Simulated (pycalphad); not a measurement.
All values are pycalphad results on the COST 507 light-alloy database (1999) (1 atm), not direct measurements. These are 1990s assessments: newer ones move some temperatures and phases. Kinetics are ignored, which matters at the lower temperatures.

Problem. How does the equilibrium phase assembly of Mg-6.816Zn-3.042Cu (wt.%) change on cooling from 1050 K to 350 K?

Solution. 
```
T (K)              phases above                 phases below
-----  ------------------------  ---------------------------
891.3                    liquid                 hcp + liquid
721.0              hcp + liquid     hcp + LAVES_C15 + liquid
719.9  hcp + LAVES_C15 + liquid              hcp + LAVES_C15
358.9           hcp + LAVES_C15  hcp + LAVES_C15 + LAVES_C36
```
Changes were sought between steps of 25 K, so a narrower field can be missed.

Database names, with the compositions (at.%) that they take in these runs: LAVES_C15: Zn 38-45 Mg 33 Cu 22-28; LAVES_C36: Zn 50 Mg 33 Cu 17.
